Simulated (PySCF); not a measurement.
Gas-phase reaction: 2 H3SiOH + 3 O2 = 2 Si(OH)4

Method: PySCF energies plus ideal-gas RRHO corrections (1 bar). † marks an energy on the PBE0/def2-TZVP geometry and frequencies; other levels use their own. MP2 freezes the core. Open shells (unrestricted): O2 (multiplicity 3); the rest are closed-shell singlets. H3SiOH: computed as isolated molecules; such fragments, hydroxides, amides, oligomers or adducts are transient or little studied in the gas. MP2 isn't extrapolated to the basis-set limit.

PBE0/def2-SVP† gives ΔH°(298 K) = -1825 kJ.

Task: What do MP2/def2-TZVPP†, r2SCAN/def2-TZVP†, PBE/def2-SVP give?

Result: MP2/def2-TZVPP†: -2154 kJ; r2SCAN/def2-TZVP†: -1954 kJ; PBE/def2-SVP: -1738 kJ. For scale, ΔH°(298 K) is -1825 kJ at this level, -2039 kJ at ωB97M-V/def2-TZVP†, and runs from -2481 to -1697 kJ over the 20 levels computed.
